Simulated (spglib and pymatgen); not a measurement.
Cs2HgCl4: orthorhombic, a = 7.5906 Å, b = 9.9267 Å, c = 13.7489 Å, α = 90.00°, β = 90.00°, γ = 90.00°.

Compute d for (3 1 -2) and (231) and their interplanar angle.

d(3 1 -2) = 2.309 Å, d(231) = 2.454 Å, angle between normals 45.4°; both lie in the zone [1 -1 1].

Compute d for (212) and (2 -2 3) and their interplanar angle.

d(212) = 3.151 Å, d(2 -2 3) = 2.519 Å, angle between normals 50.1°; both lie in the zone [7 -2 -6].

Give the spacings of the planes (0 -1 2) and (1 0 -1) and the angle between them.

d(0 -1 2) = 5.652 Å, d(1 0 -1) = 6.645 Å, angle between normals 113.4°; both lie in the zone [121].

Structure: Materials Project mp-1193711, relaxed with DFT. (spglib and pymatgen; tolerance 0.01 Å.)
